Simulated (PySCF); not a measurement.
Gas-phase reaction: 3 NH₃ + c-Si₃H₆ + 2 SiN ⇌ 5 H₂SiNH

Energies from PySCF, thermal terms from the rigid-rotor harmonic-oscillator model, ideal gas at 1 bar. † marks an energy on the PBE0/def2-TZVP geometry and frequencies; other levels use their own. 6-31G* has spherical d functions here. Open shells (unrestricted): SiN (multiplicity 2); the rest are closed-shell singlets. B3LYP is the form with VWN-RPA correlation. c-Si₃H₆, H₂SiNH: computed as isolated molecules; such fragments, hydroxides, amides, oligomers or adducts are transient or little studied in the gas. The harmonic model lacks anharmonicity and excited electronic states, which grow with temperature; levels with a mode under 35 cm⁻¹ are left out.

ΔH° and ΔS° at 298 K: B3LYP/6-31G* -234 kJ, -88 J/K; M06-2X/def2-TZVP† -273 kJ, -90 J/K; PBE0/def2-SVP† -204 kJ, -90 J/K.

### Question
With the heat capacities included, give log10 K (1 bar) at 600, 800, 1200, 1400, 2000 K from B3LYP/6-31G*, M06-2X/def2-TZVP†, PBE0/def2-SVP†.

### Answer
```tsv
T (K)	B3LYP/6-31G*	M06-2X/def2-TZVP†	PBE0/def2-SVP†
600	15.8	19.0	13.1
800	10.7	13.2	8.7
1200	5.9	7.4	4.5
1400	4.5	5.8	3.3
2000	2.2	3.1	1.3
```
